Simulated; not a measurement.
DFT, PBE, plane waves, the program's default PAW files: Al(111) slab of 16 layers, 1x1, C adatom, atoms displaced (Al16C), unrelaxed, 17 atoms. Basis and mesh were picked for this test and aren't claimed converged.

```json
{
  "cell": "2.86, 2.86, 46.67 Å; 90, 90, 60°",
  "distance_to_the_nearest_atom": "2.08 to 2.86 Å",
  "task": "single point",
  "k mesh": "10×10×1",
  "hamiltonian.xc": "pbe",
  "kind_of_files": "paw",
  "scf.occupations.method": "fermi_dirac",
  "scf.occupations.width": "0.1 eV",
  "output.forces": "true",
  "binding of workers (--pin)": "off",
  "k-point pools (--kpoint-pools)": "1",
  "memory maximum (--max-ram)": "8GiB",
  "accuracy": "medium (default)",
  "basis.precision": "auto (default)",
  "basis.xc_grid": "2 (default)",
  "scf.eigensolver.kind": "auto (default)",
  "scf.convergence.dr2_threshold": "1e-07 (default)",
  "scf.lower_state_search": "light (default)",
  "k-points after symmetry": "52",
  "bands_at_the_start": "43",
  "electrons": "52",
  "plane waves at Γ": "6503",
  "cutoff (eV)": "420",
  "FFT grid": "20×20×320",
  "symmetry_operations": "1"
}
```

Settings of this run: scf.mixing.algorithm = broyden, scf.mixing.preconditioner = kerker, scf.algorithm = auto; 4 threads.

```
iteration  dr2 (eV)     Hψ
---------  --------  -----
1            5.20e2  14552
2            8.48e1   4735
3            2.77e1   5602
4           2.10e-1   2939
5           2.79e-1   2465
6           3.05e-2   2139
7           2.88e-2   3152
8           1.40e-2   2107
9           1.64e-3   2232
10          2.06e-3   2939
11          2.41e-4   2208
12          1.36e-4   2875
13          4.67e-4   2247
14          2.37e-4   2153
15          4.05e-4   2187
16          3.56e-4   2181
17          8.01e-5   2229
18          8.10e-5   2302
19          4.43e-5   2146
20          3.08e-6   2319
21          1.75e-6   2675
22          3.60e-7   2341
23          6.91e-8   9411
```

It converged after 23 SCF iterations (all cycles of the run, searches included).

Q: The cycle is slow. Which setting should be changed?

A: Several could match; the one computed here: scf.mixing.preconditioner = auto (default) (8 SCF iterations (all cycles of the run, searches included)), all else kept. The other changes of this size gave: scf.mixing.algorithm = auto (default) (19); scf.mixing.q_tf = 1.5 1/Å (22); scf.mixing.q_tf = 0.5 1/Å (30); scf.mixing.preconditioner = none (54). The first change moves the result by: energy under 0.001 meV/atom, forces (largest component) 0.068 meV/Å. Counts are of single runs.

Keys are those of the program.
